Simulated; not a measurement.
Subject: the energy of one form of CoO over another. The value is E(A) − E(B), in meV per atom.

A: CoO (R-3m), 4 atoms in the cell; metallic (partly filled levels) with PBE; spin state with PBE: moments up on 1 and down on 1 atoms, net moment 0.0 μB a cell, k-point mesh 14×14×14 on the run's own vectors.
```yaml
crystal:
  lattice:
    - [-1.41369, 2.44858, 0.00000]
    - [-2.82738, 0.00000, 0.00000]
    - [-1.41369, 0.81619, 5.33766]
  atoms:
    - { symbol: Co, position: [0.00000, 0.00000, 0.00000] }
    - { symbol: O, position: [0.25000, 0.25000, 0.25000] }
    - { symbol: Co, position: [0.50000, 0.50000, 0.50000] }
    - { symbol: O, position: [0.75000, 0.75000, 0.75000] }
```
Directions of the spins with PBE, in the order of the atoms (0 for none): + 0 - 0.

B: CoO (wurtzite, P6₃mc), 4 atoms in the cell; this is a structure built by hand that this text hasn't matched to a measured one; spin state with PBE: moments up on 1 and down on 1 atoms, net moment 0.0 μB a cell, k-point mesh 12×12×8 on the run's own vectors.
```xyz
4
Lattice="3.1672 0.0000 0.0000 -1.5836 2.7429 0.0000 0.0000 0.0000 5.2883" Properties=species:S:1:pos:R:3 pbc="T T T"
Co     0.0000     0.0000    -0.0493
O      0.0000     1.8286     0.6854
Co     0.0000     1.8286     2.5949
O      0.0000     0.0000     3.3296
```
Directions of the spins with PBE, in the order of the atoms (0 for none): + 0 - 0.

All numbers come from an electronic-structure code, plane waves with PAW, its PAW set soft_1, cutoff 420 eV, 500 eV for r2SCAN. The structures are at rest with PBE; other levels are single points on them. HSE06 runs on coarser k-point meshes, mended by the PBE difference between the two meshes. Neutral cells; Fermi-Dirac smearing of at most 0.05 eV in the solids, energies taken to zero width. The lattices are those relaxed with PBE, so at other levels the solids can be strained, which adds to the spread. A dispersion term (D3(BJ), or D4 for r2SCAN) was computed beside these levels and is taken off wherever the name lacks it. Space groups of crystals are read within 0.01 Å. No zero-point or thermal terms. The d electrons get no Hubbard U. No search over spin orders was made beyond those shown. The state moves with the level: A is free of partly filled levels with HSE06 but metallic or partly filled with PBE. The spin orders are those of the cells' starts and needn't be alike or lowest, so part of the difference is magnetic.

Task: Give the value at the level HSE06.

Result: 95 meV/atom for A less B, so CoO (wurtzite, P6₃mc) (B) lies lower.

Task: List the value at the remaining levels and say how far they part.

Result: 
```
Method  value (meV/atom)  less HSE06
------  ----------------  ----------
r2SCAN                81         -14
```

The levels shown span 14 meV/atom, from r2SCAN (81) to HSE06 (95).
